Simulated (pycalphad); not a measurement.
## Phase fractions of Al-5.07Mg-3.03Cu-1.18Cr (at.%)

Computed with pycalphad from the COST 507 light-alloy database (1999), at 1 atm. The data set is of 1999 and partly superseded. The system is extrapolated from its subsystems; higher-order compounds may be missing. Amounts are mole fractions of atoms. Kinetics are ignored, which matters at the lower temperatures.

```tsv
T (K)	liquid	AL11CR2	AL13CR2	fcc	SPHASE	TAU
1150	1.000	-	-	-	-	-
1100	0.995	0.005	-	-	-	-
1050	0.955	0.045	-	-	-	-
1000	0.937	0.063	-	-	-	-
950	0.917	-	0.083	-	-	-
900	0.914	-	0.086	-	-	-
850	0.389	-	0.083	0.528	-	-
800	0.176	-	0.084	0.740	-	-
750	-	-	0.086	0.836	0.079	-
700	-	-	0.087	0.813	0.101	-
650	-	-	0.088	0.801	0.112	-
600	-	-	0.088	0.795	0.117	-
550	-	-	0.088	0.792	0.120	-
500	-	-	0.088	0.777	0.111	0.024
450	-	-	0.088	0.765	0.102	0.045
400	-	-	0.088	0.757	0.095	0.059
350	-	-	0.088	0.754	0.090	0.068
```

Database names, with the compositions (at.%) that they take in these runs: AL11CR2: Al 85 Cr 15; AL13CR2: Al 87 Cr 13; SPHASE: Al 50 Mg 25 Cu 25; TAU: Al 49-51 Mg 39 Cu 10.
